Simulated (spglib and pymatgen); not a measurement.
# Pb2SeS in P4/mmm

Space group P4/mmm (No. 123); a = 4.297 Å, b = 4.297 Å, c = 6.092 Å, α = 90.00°, β = 90.00°, γ = 90.00°

```tsv
atom	site	symmetry	x	y	z
Pb	1a	4/mmm	0.0000	0.0000	0.0000
Pb	1d	4/mmm	0.5000	0.5000	0.5000
Se	1c	4/mmm	0.5000	0.5000	0.0000
S	1b	4/mmm	0.0000	0.0000	0.5000
```

Q: Do the factor-group analysis of the Γ-point phonons.

A: Point group 4/mmm, 4 atoms in the primitive cell, 12 modes. Γ = 4A2u + 4Eu. Acoustic: A2u + Eu. IR active: 3A2u + 3Eu. Raman active: none. Silent: none. (Labels as in phonopy's character tables, standard setting.)

Coordinates from mp-1219943 of the Materials Project (computed, not measured). By spglib and pymatgen, symprec 0.01 Å.
